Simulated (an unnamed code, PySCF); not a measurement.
Gas-phase reaction (SMILES): F[Si](F)(F)Cl + O (H2O) -> O[Si](F)(F)F [trifluoro(hydroxy)silane] + Cl (HCl); water cleaves one Si-Cl bond, a model of a ligand-exchange step.

Each molecule is optimised on its own at B3LYP-D3(BJ)/def2-TZVP (unnamed code), one conformer each, not searched for the lowest. Correlated levels leave the core frozen unless marked. Spin-orbit coupling is left out. No relativistic terms. CBS marks a two-point X^-3 extrapolation of the correlation energy; Hartree-Fock from the larger set. Thermal terms are rigid-rotor harmonic-oscillator values from B3LYP-D3(BJ) frequencies (unnamed code or PySCF) at 298.15 K and 1 atm. 1 Eh = 627.5095 kcal/mol.

```json
[
 {"species": "F[Si](F)(F)Cl", "E, CCSD(T)/CBS(cc-pV(T+d)Z,cc-pV(Q+d)Z) (unnamed code) (Eh)": "-1048.48822", "E, wB97X-V/def2-TZVPD (unnamed code) (Eh)": "-1049.43339", "H - E (Eh)": "0.01742"},
 {"species": "O (H2O)", "E, CCSD(T)/CBS(cc-pV(T+d)Z,cc-pV(Q+d)Z) (unnamed code) (Eh)": "-76.37426", "E, wB97X-V/def2-TZVPD (unnamed code) (Eh)": "-76.43464", "H - E (Eh)": "0.02495"},
 {"species": "O[Si](F)(F)F", "E, CCSD(T)/CBS(cc-pV(T+d)Z,cc-pV(Q+d)Z) (unnamed code) (Eh)": "-664.49289", "E, wB97X-V/def2-TZVPD (unnamed code) (Eh)": "-665.12636", "H - E (Eh)": "0.03005"},
 {"species": "Cl (HCl)", "E, CCSD(T)/CBS(cc-pV(T+d)Z,cc-pV(Q+d)Z) (unnamed code) (Eh)": "-460.37849", "E, wB97X-V/def2-TZVPD (unnamed code) (Eh)": "-460.74931", "H - E (Eh)": "0.01000"}
]
```

Q: Work out ΔE and ΔH at 298.15 K at the first level, then ΔH at the second.

A: 
1. ΔE = [(-664.49289) + (-460.37849)] - [(-1048.48822) + (-76.37426)] = -0.00890 Eh = -5.6 kcal/mol at CCSD(T)/CBS(cc-pV(T+d)Z,cc-pV(Q+d)Z).
2. The terms H - E add up to -0.00232 Eh, so ΔH = (-0.00890 + (-0.00232))×627.5095 = -7.0 kcal/mol.
3. At wB97X-V/def2-TZVPD the same steps give ΔE = -4.8 and ΔH = -6.2 kcal/mol, a shift of +0.8 from the first level.
4. These values are not checked against measurement here, since the tables used lack a sound gas-phase enthalpy of formation for at least one species.
